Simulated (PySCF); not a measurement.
Gas-phase reaction: GaH + 2 NH₃ + GaHCl₂ = GaCl₂NH₂ + GaH₃.NH₃

Computed with PySCF and rigid-rotor harmonic-oscillator thermochemistry at 1 bar. † marks an energy on the PBE0/def2-TZVP geometry and frequencies; other levels use their own. MP2 and CCSD(T) freeze the core. 6-31G* has spherical d functions here. All species are closed-shell singlets. B3LYP is the form with VWN-RPA correlation. Ga: all electrons, no relativistic terms. Adducts (GaH₃.NH₃) have no counterpoise correction, and HF, PBE, BLYP, B3LYP and PBE0 lack dispersion. GaH, GaHCl₂, GaCl₂NH₂, GaH₃.NH₃: computed as isolated molecules; such fragments, hydroxides, amides, oligomers or adducts are transient or little studied in the gas. MP2 isn't extrapolated to the basis-set limit. CCSD(T) isn't extrapolated to the basis-set limit. Warning, point group unlike the PBE0 one: GaCl₂NH₂ (B3LYP/6-31G*).

| level | ΔH°(298 K), kJ |
|---|---|
| B3LYP/6-31G* | -179 |
| B3LYP/def2-TZVP† | -159 |
| CCSD(T)/def2-SVP† | ___ |
| MP2/def2-SVP† | ___ |
| MP2/def2-TZVPP† | ___ |
| LDA/def2-TZVP† | -258 |

Q: What belongs in the gaps?

A: 
- CCSD(T)/def2-SVP†, ΔH°(298 K), kJ: -223
- MP2/def2-SVP†, ΔH°(298 K), kJ: -248
- MP2/def2-TZVPP†, ΔH°(298 K), kJ: -230
